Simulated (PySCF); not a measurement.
PySCF input for CF3I, SMILES FC(I)(F)F (connectivity only; charge and spin as stated), charge +1, multiplicity 2, B3LYP-D3(BJ)/def2-SVP. Coordinates come from a B3LYP-D3(BJ)/def2-SVP optimisation. The geometry has at least one imaginary mode, so it is a saddle point at that level. The multiplicity is an assumed one; other spin states were not compared. The def2 effective core potentials stand for the cores of I; spin–orbit coupling is left out.

```python
import numpy as np
from pyscf import gto, scf, dft
from pyscf.hessian import thermo

mol = gto.M(
    atom='''
    F    -1.70561340   -0.62846881   -1.08159349
    C    -1.41369544    0.00022458    0.00000000
    F    -1.70561340   -0.62846881    1.08159349
    F    -1.74546936    1.23879307    0.00000000
    I     1.03570638    0.00305573    0.00000000
    ''',
    basis='def2-SVP',
    ecp={'I': 'def2-svp'},
    charge=1,
    spin=1,
    max_memory=1600,
    verbose=3,
)
mf = dft.UKS(mol, xc='b3lyp').density_fit(auxbasis='def2-universal-jkfit')
mf.disp = 'd3bj'
mf.grids.level = 3
mf.conv_tol = 1e-11
mf.max_cycle = 100
mf.kernel()
fine, coarse = mf.grids, dft.Grids(mol).set(level=1).build(with_non0tab=True)
for _ in range(3):  # follow internal instabilities
    mf.grids = coarse
    mo, _, stable, _ = mf.stability(return_status=True, nroots=4)
    mf.grids = fine
    if stable:
        break
    mf.kernel(mf.make_rdm1(mo, mf.mo_occ))

# [left out here: the lines that compute and print the analytic Hessian (its translational invariance restored by hand, since the grid's response is missing), thermochemistry and intensities]
```

It prints:

```

WARN: HOMO -0.77368040791265 >= LUMO -0.773680407912654


WARN: HOMO -0.506662458164089 >= LUMO -0.506318771603247

converged SCF energy = -634.780095077003  <S^2> = 0.75345996  2S+1 = 2.003457
<class 'pyscf.df.df_jk.DFUKS'> wavefunction is stable in the internal stability analysis

WARN: DFTD3 does not support analytical Hessian, using finite difference


WARN: Mole.unit (angstrom) is changed to Bohr

Mode                                 0                   1                   2
Irrep
Freq [cm^-1]                     -155.9044            159.0681            223.2982
Reduced mass [au]                  18.9492             23.7242             19.2137
Force const [Dyne/A]               -0.2714              0.3537              0.5645
Char temp [K]                    -224.3117            228.8635            321.2765
Normal mode                   x     y     z       x     y     z       x     y     z
       0   F                -0.15  0.01 -0.02    0.10  0.00 -0.00    0.08  0.04 -0.01
       1   C                 0.00 -0.00 -0.07    0.12  0.01 -0.00   -0.01  0.06 -0.00
       2   F                 0.15 -0.01 -0.02    0.10  0.00  0.00    0.08  0.04  0.01
       3   F                 0.00 -0.00 -0.04    0.08  0.00 -0.00   -0.18  0.01 -0.00
       4   I                 0.00  0.00  0.02   -0.05 -0.00  0.00    0.00 -0.02  0.00
Mode                                 3                   4                   5
Irrep
Freq [cm^-1]                      551.5001            552.6204            707.2392
Reduced mass [au]                  18.0911             18.0938             14.1864
Force const [Dyne/A]                3.2420              3.2556              4.1808
Char temp [K]                     793.4858            795.0977           1017.5597
Normal mode                   x     y     z       x     y     z       x     y     z
       0   F                -0.01  0.08 -0.11    0.00  0.11  0.05   -0.05  0.03  0.06
       1   C                 0.00 -0.08 -0.00   -0.00 -0.00  0.08    0.22  0.00  0.00
       2   F                -0.01  0.08  0.11   -0.00 -0.11  0.05   -0.05  0.03 -0.06
       3   F                 0.01 -0.11  0.00    0.00 -0.00 -0.14   -0.05 -0.07 -0.00
       4   I                 0.00  0.00  0.00   -0.00  0.00 -0.00    0.00  0.00 -0.00
Mode                                 6                   7                   8
Irrep
Freq [cm^-1]                      978.5981           1384.7035           1436.4623
Reduced mass [au]                  17.1492             13.4290             13.3108
Force const [Dyne/A]                9.6761             15.1707             16.1824
Char temp [K]                    1407.9848           1992.2800           2066.7495
Normal mode                   x     y     z       x     y     z       x     y     z
       0   F                -0.03 -0.06 -0.10    0.03  0.03  0.07   -0.01 -0.03 -0.03
       1   C                 0.12  0.01 -0.00   -0.00  0.00 -0.24   -0.01  0.25  0.00
       2   F                -0.03 -0.06  0.10   -0.03 -0.03  0.07   -0.01 -0.03  0.03
       3   F                -0.03  0.11 -0.00    0.00 -0.00  0.01    0.03 -0.09 -0.00
       4   I                 0.00  0.00 -0.00   -0.00 -0.00 -0.00    0.00 -0.00  0.00
temperature 298.1500 [K]
pressure 101325.00 [Pa]
Rotational constants [GHz] 5.70313 1.36100 1.35995
Symmetry number 1
Zero-point energy (ZPE) 0.01365 [Eh]   35849.030 [J/mol]
                           tot       elec      trans        rot        vib
Entropy [J/mol/K]       321.828      5.763    174.567    116.365     25.133
Cv [J/mol/K]             55.863      0.000     12.472     12.472     30.919
Cp [J/mol/K]             64.177      0.000     20.786     12.472     30.919
Internal energy [J/mol]                      3718.434   3718.434  40295.674
Internal energy [Eh]   -634.76191  -634.78010
Enthalpy [J/mol]                             6197.391   3718.434  40295.674
Enthalpy [Eh]          -634.76097
Gibbs free energy [J/mol]                  -45849.804 -30975.759  32802.181
Gibbs free energy [Eh] -634.79752
mode   freq/cm-1   IR/(km/mol)
   1     -155.90         5.407
   2      159.07        39.300
   3      223.30         0.446
   4      551.50         4.349
   5      552.62         5.001
   6      707.24       544.082
   7      978.60       461.083
   8     1384.70       351.971
   9     1436.46       311.522
max |gradient| / (hartree/bohr): 8.669579624543085e-05
APT charges: [-0.5755  2.3778 -0.5755 -0.5642  0.3373]
```

Self-consistency was reached. The end point has an imaginary mode, so it is no minimum.
